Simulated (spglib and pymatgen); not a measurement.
Space group Pna2₁ (No. 33); a = 8.781 Å, b = 10.221 Å, c = 4.014 Å, α = 90.00°, β = 90.00°, γ = 90.00°

```csv
atom,site,symmetry,x,y,z
Sb,4a,1,0.1075,0.1303,0.2691
S,4a,1,0.3426,0.4579,0.2606
Br,4a,1,0.0129,0.6876,0.2564
```

Task: Which lines does a powder of this crystal give with Cu Kα1 radiation (λ = 1.54056 Å)?

Result: Simulated powder pattern, Cu Kα1, λ = 1.54056 Å (kinematic, ideal powder, no thermal factors, no anomalous dispersion; the 30 strongest lines at most, above 1 %, up to 2θ = 90°):

| 2θ (°) | d (Å) | I/Imax (%) | hkl |
|---|---|---|---|
| 13.28 | 6.661 | 37 | (110) |
| 20.09 | 4.417 | 22 | (120) |
| 20.21 | 4.391 | 23 | (200) |
| 22.02 | 4.034 | 18 | (210) |
| 26.75 | 3.330 | 13 | (220) |
| 30.06 | 2.971 | 100 | (121) |
| 30.14 | 2.963 | 19 | (201) |
| 31.41 | 2.845 | 12 | (211) |
| 31.77 | 2.814 | 16 | (310) |
| 34.50 | 2.598 | 23 | (031) |
| 35.09 | 2.555 | 6.8 | (040) |
| 35.31 | 2.540 | 18 | (320) |
| 36.03 | 2.491 | 12 | (131) |
| 39.06 | 2.304 | 7.1 | (311) |
| 40.60 | 2.220 | 7.2 | (330) |
| 43.18 | 2.093 | 8.7 | (141) |
| 45.14 | 2.007 | 17 | (002) |
| 45.52 | 1.991 | 9.5 | (150) |
| 46.92 | 1.935 | 19 | (241) |
| 48.03 | 1.893 | 25 | (411) |
| 49.12 | 1.853 | 6.8 | (250) |
| 52.69 | 1.736 | 7.6 | (341) |
| 56.25 | 1.634 | 5.8 | (312) |
| 58.57 | 1.575 | 8.0 | (322) |
| 59.14 | 1.561 | 7.5 | (530) |
| 66.04 | 1.413 | 6.2 | (152) |
| 68.91 | 1.362 | 5.8 | (252)+(541) |
| 73.96 | 1.281 | 7.1 | (123) |
| 77.38 | 1.232 | 6.8 | (532) |
| 82.38 | 1.170 | 6.5 | (561) |

The structure is the DFT-relaxed one (GGA, GGA+U or r2SCAN) of Materials Project entry mp-1103194. Analysis: spglib and pymatgen, 0.01 Å.
